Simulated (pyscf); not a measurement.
Structures and frequencies: ωB97X-D3(BJ)/def2-SVP in PySCF.

For disiloxane (H₃Si–O–SiH₃) + hydrogen fluoride (HF) + hydrogen fluoride (HF) → F–SiH₃ + silanol (HO–SiH₃) + hydrogen fluoride (HF), a multi-bond step (singlet surface; O–Si, F–H, F–H broken, F–Si, H–O, F–H formed), PBE/def2-TZVP gives ΔE‡ = -6.0 kcal/mol and ΔE = -7.8 kcal/mol (zero: the separated reactants). In which direction and how far do r²SCAN/def2-TZVP, B3LYP-D3(BJ)/def2-TZVP, ωB97M-D3(BJ)/def2-TZVP move these?

r²SCAN: ΔE‡ = -5.3 kcal/mol, ΔE = -7.1 kcal/mol; B3LYP-D3(BJ): ΔE‡ = -1.7 kcal/mol, ΔE = -6.1 kcal/mol; ωB97M-D3(BJ): ΔE‡ = -1.0 kcal/mol, ΔE = -6.5 kcal/mol. PBE's barrier lies under all of them, by 0.7 to 5.0 kcal/mol. Its reaction energy lies under all of them, by 0.7 to 1.7 kcal/mol. On the reactant side the descent ends in a bound adduct, 15.5 kcal/mol under the separated species and 14.4 kcal/mol under the saddle at ωB97X-D3(BJ)/def2-TZVP. On the product side the descent ends in an adduct with a O–Si contact, 0.3 kcal/mol under the separated species and 4.2 kcal/mol under the saddle at ωB97X-D3(BJ)/def2-TZVP. At PBE, r²SCAN, B3LYP-D3(BJ), ωB97M-D3(BJ) the saddle lies under the separated reactants, which points to a path from their complex (located at ωB97X-D3(BJ) alone). What is counted as broken (O–Si) persists as a longer contact in the product adduct; parting that adduct is a step of its own. This is the saddle that the search found; another between the same sides may lie lower.
